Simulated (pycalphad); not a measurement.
Effect of Cu content in Mg-Cu-Fe-Al

Source of the numbers: pycalphad with the COST 507 light-alloy database (1999); pressure 1 atm. No gas phase is included, though pure Mg would boil below 1189 °C. The data set is of 1999 and partly superseded. The system is extrapolated from its subsystems; higher-order compounds may be missing. Amounts are mole fractions of atoms.

| alloy | liquidus (°C) | first solid | solidus (°C) | phases at 377 °C |
|---|---|---|---|---|
| Mg-1.292Cu-0.5224Fe-0.6474Al (wt.%) | 1189 | bcc | 501 | hcp 0.98, LAVES_C15 0.01, ordered bcc (B2) under 0.01 |
| Mg-1.931Cu-0.5203Fe-0.6448Al (wt.%) | 1188 | bcc | 488 | hcp 0.98, LAVES_C15 0.02, ordered bcc (B2) under 0.01 |
| Mg-2.564Cu-0.5182Fe-0.6423Al (wt.%) | 1187 | bcc | 481 | hcp 0.97, LAVES_C15 0.02, CUMG2 under 0.01, ordered bcc (B2) under 0.01 |
| Mg-7.455Cu-0.5023Fe-0.6226Al (wt.%) | 1176 | bcc | 481 | hcp 0.91, CUMG2 0.06, LAVES_C15 0.02, ordered bcc (B2) under 0.01 |

Database names, with the compositions (at.%) that they take in these runs: LAVES_C15: Cu 43-47 Mg 33 Al 19-23; CUMG2: Mg 67 Cu 33.
